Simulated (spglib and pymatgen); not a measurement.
## InCu(WO₄)₂: a form to analyse

```cif
data_Cu4In4O32W8
_chemical_formula_sum 'In4 Cu4 W8 O32'
_space_group_name_H-M_alt 'C2/c'
_space_group_IT_number 15
_space_group_name_Hall '-C 2yc'
_cell_length_a 9.77118
_cell_length_b 11.83970
_cell_length_c 5.08392
_cell_angle_alpha 90.000
_cell_angle_beta 92.228
_cell_angle_gamma 90.000
loop_
_atom_site_label
_atom_site_type_symbol
_atom_site_symmetry_multiplicity
_atom_site_Wyckoff_symbol
_atom_site_fract_x
_atom_site_fract_y
_atom_site_fract_z
_atom_site_occupancy
In1 In 4 e 0.00000 0.16744 0.25000 1
Cu1 Cu 4 e 0.00000 0.65029 0.25000 1
W1 W 8 f 0.24460 0.41469 0.24409 1
O1 O 8 f 0.12799 0.18302 0.60295 1
O2 O 8 f 0.14517 0.55022 0.05573 1
O3 O 8 f 0.11891 0.31399 0.09502 1
O4 O 8 f 0.14377 0.05312 0.06778 1
```

### Question
Which lines does a powder of this crystal give with Cu Kα radiation (λ = 1.54184 Å)?

### Answer
Simulated powder pattern, Cu Kα, λ = 1.54184 Å (kinematic, ideal powder, no thermal factors, no anomalous dispersion; the 30 strongest lines at most, above 1 %, up to 2θ = 90°):

```tsv
2θ (°)	I/Imax (%)	hkl
14.97	10	(020)
18.17	24	(200)
23.07	21	(021)
23.62	52	(220)
29.09	100	(-2 2 1)
29.95	89	(221)
30.19	17	(040)
35.09	39	(041)
35.34	30	(002)
36.82	21	(400)
39.34	7.2	(-2 0 2)
40.12	13	(241)
42.32	9.0	(-2 2 2)
43.57	9.1	(222)
47.15	12	(042)
48.33	11	(440)
49.84	29	(260)
50.86	18	(-4 0 2)
51.23	20	(-4 4 1)
52.31	23	(441)
53.03	14	(402)
59.15	16	(-2 2 3)
60.63	12	(223)
61.16	12	(-6 2 1)
62.09	13	(-2 6 2)
62.61	12	(621)
63.05	15	(262)
63.27	14	(043)
65.72	11	(081)
75.77	7.5	(660)
```

The structure is the DFT-relaxed one (GGA, GGA+U or r2SCAN) of Materials Project entry mp-672012. Analysis: spglib and pymatgen, 0.01 Å.
